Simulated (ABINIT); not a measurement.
Predicting one run from its neighbours: the energy against the cutoff, LiBr (I4mm, 2 atoms in the cell)

```
CELL_PARAMETERS angstrom
      0.00000     2.74175     2.74175
      2.74175     0.00000     2.74175
      2.74175     2.74175     0.00000
ATOMIC_POSITIONS crystal
  Li 0.00912 0.00912 0.99088
  Br 0.50000 0.50000 0.50000
```

Computed with PBEsol, norm-conserving pseudopotentials (PseudoDojo nc-sr-04 PBEsol standard) (plane waves; ABINIT 10.0.3).

Base settings: pseudos = [Li.upf, Br.upf]; ecut = 37 Ha; ixc = -116133; occopt = 3; tsmear = 0.00073499 Ha; ngkpt = 3 3 3; nshiftk = 1; shiftk = 0 0 0; potentials = PseudoDojo nc-sr-04 PBEsol standard; nband = 10.

The last step of the ladder, which sets the zero, is ecut = 89 Ha.

The starting cell has typed, rounded lattice constants, without a prior relaxation at this level. Its lattice was rescaled by up to half a per cent. One atom was moved a little off its site on purpose.

An empirical form for the window shown: the miss falls exponentially with the largest wave vector, which goes as √cutoff: ln(ΔF) = a + b·√cutoff.

```
ecut   √cutoff (√Ha)  F less the last step's (meV/atom)  ln of it
-----  -------------  ---------------------------------  --------
17 Ha          4.123                            1095.96     6.999
18 Ha          4.243                             820.13     6.709
20 Ha          4.472                                  ?         ?
22 Ha          4.690                             219.31     5.390
26 Ha          5.099                              48.87     3.889
```

Question: Fit the line to the 4 rows given and predict the withheld one.

Answer: Means: x̄ = 4.5388, ȳ = 5.7467. Σ(x − x̄)(y − ȳ) = -1.900 and Σ(x − x̄)² = 0.5971, so b = -3.182 and a = ȳ − b·x̄ = 20.189; ΔF halves for each 0.22 in √cutoff. The largest residual of the fitted rows is 0.12. At x = 4.472 the line gives 5.959, that is 387 meV/atom. The run gave 431.88 meV/atom, a miss of 44.88 meV/atom (10 %). The table is a window of a longer ladder. The rows were chosen because the form fits them, the withheld one included, so this shows the method and is no test of the form.

Left out of this page: 10 runs of the series outside the window shown, repeating another row's setting, or not comparable.
